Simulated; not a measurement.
Reflectivity of CdIn3 (Fm-3m) at normal incidence (PBEsol, independent particles, without spin-orbit coupling, line width 0.1 eV (Gaussian), carrier damping 0.03 eV):

```tsv
E (eV)	R (%)
1.00	88.8
1.25	92.1
1.50	93.4
1.75	93.6
2.00	93.5
2.25	92.8
2.50	92.6
2.75	92.3
3.00	92.0
3.25	91.9
3.50	91.7
3.75	91.4
4.00	91.1
4.25	91.0
4.50	90.8
4.75	90.6
5.00	90.4
```

Question: What colour would a polished face show in daylight?

Answer: Near white: CIE x = 0.314, y = 0.330, luminous reflectivity 93 % under D65, from the mean over the axes. The cell is a Materials Project entry and need not be the stable phase.

What the underlying runs cost (CdIn3, 4 atoms, cutoff 420 eV), all on 2 threads of Arm Neoverse N1, shared host:

| run | level | k-mesh | dense mesh | wall time |
| --- | --- | --- | --- | --- |
| SCF and bands | PBE | 5×5×5 | – | 10 s |
| SCF and optical response | PBEsol | 7×7×7 | 9×9×9 | 6.4 min |

[Logs are printed without paths, hosts, clocks, repeated set-up lines and the standing remarks that a program may print on its own settings, such as how far it seeks lower states.]
